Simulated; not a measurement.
Entries from a set of simulations; values are calculated unless marked as measured.

```json
{"subject": "From HSE06 to G0W0: In2O3 (R-3c)", "lattice_ang": [[2.7435, 1.584, 4.8367], [-2.7435, 1.584, 4.8367], [0.0, -3.1679, 4.8367]], "atoms": [["In", 0.3573, 0.3573, 0.3573], ["In", 0.1427, 0.1427, 0.1427], ["In", 0.6427, 0.6427, 0.6427], ["In", 0.8573, 0.8573, 0.8573], ["O", 0.548, 0.952, 0.25], ["O", 0.25, 0.548, 0.952], ["O", 0.952, 0.25, 0.548], ["O", 0.452, 0.048, 0.75], ["O", 0.75, 0.452, 0.048], ["O", 0.048, 0.75, 0.452]], "method": "G0W0 on HSE06, plane waves, PAW (and 1 further level or step)", "program": "unnamed code", "settings_of_one_run": "cutoff 420 eV, 4×4×4 k-mesh, default PAW, empty bands 526, screening cutoff 150 eV, screening contour deformation, QP bands (v3, c3)", "cost": "2 runs, 2.2 min in all on 1 × NVIDIA H100 80GB HBM3 (shared by 3 runs) with 3 threads of AMD EPYC 7R13 (Zen 3), shared host (the runs of this entry)", "notes": "In doubt: masses and optical values from hybrid runs of this build are listed as unsure (in some of the runs), which bears on the screening that GW takes from such a start. The cell and positions come from the Crystallography Open Database and are kept as given unless a step says otherwise. This is not the form that In2O3 usually takes at ambient conditions. Limits: no spin-orbit coupling. Bands and cutoff are finite, so the gap is not at the basis limit. The miss can reach some tenths of an eV and take either sign; the mesh is an error of its own.", "results": {"hse06_gap": "2.82 eV, direct", "g0w0_gap_on_the_mesh": "3.24 eV, from k = (0.000, 0.000, 0.250) to k = Γ", "gw_settings": "4×4×4 mesh, 526 empty bands, screening to 150 eV", "known_limits": "not at the basis limit; no spin-orbit coupling"}}
```

[Paths, hosts, dates, memory and timing lines, banners, echoed tables and standing remarks are left out of the program output.]

[Logs are printed without paths, hosts, clocks, repeated set-up lines and the standing remarks that a program may print on its own settings, such as how far it seeks lower states.]

[Runs of the session that timed out or met a known fault of the program may be left out.]

[Cells called generated may have been cut or substituted from an entry of the Crystallography Open Database or the Materials Project.]

[Hosts, paths, dates, database ids (printed as entryN), source tags and the programs' standing remarks are cut or masked in the printed files.]
